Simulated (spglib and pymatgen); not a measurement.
## Ca$_{5}$(OsN$_{3}$)$_{2}$ in C2/c

```cif
data_Ca20N24Os8
_chemical_formula_sum 'Ca20 Os8 N24'
_space_group_name_H-M_alt 'C2/c'
_space_group_IT_number 15
_space_group_name_Hall '-C 2yc'
_cell_length_a 10.05515
_cell_length_b 6.60153
_cell_length_c 12.61306
_cell_angle_alpha 90.000
_cell_angle_beta 103.252
_cell_angle_gamma 90.000
loop_
_atom_site_label
_atom_site_type_symbol
_atom_site_symmetry_multiplicity
_atom_site_Wyckoff_symbol
_atom_site_fract_x
_atom_site_fract_y
_atom_site_fract_z
_atom_site_occupancy
Ca1 Ca 4 e 0.00000 0.38535 0.25000 1
Ca2 Ca 8 f 0.06644 0.25584 0.00198 1
Ca3 Ca 8 f 0.15935 0.10898 0.71721 1
Os1 Os 8 f 0.23087 0.08816 0.44250 1
N1 N 8 f 0.35920 0.03921 0.35655 1
N2 N 8 f 0.28934 0.00543 0.58813 1
N3 N 8 f 0.04743 0.04254 0.37357 1
```

Decompose the zone-centre vibrations into irreducible representations and say which are IR or Raman active.

Point group 2/m, 26 atoms in the primitive cell, 78 modes. Γ = 19Ag + 20Bg + 19Au + 20Bu. Acoustic: Au + 2Bu. IR active: 18Au + 18Bu. Raman active: 19Ag + 20Bg. Silent: none. (Labels as in phonopy's character tables, standard setting.)

Structure: Materials Project mp-1029899, relaxed with DFT. Analysis: spglib and pymatgen, 0.01 Å.
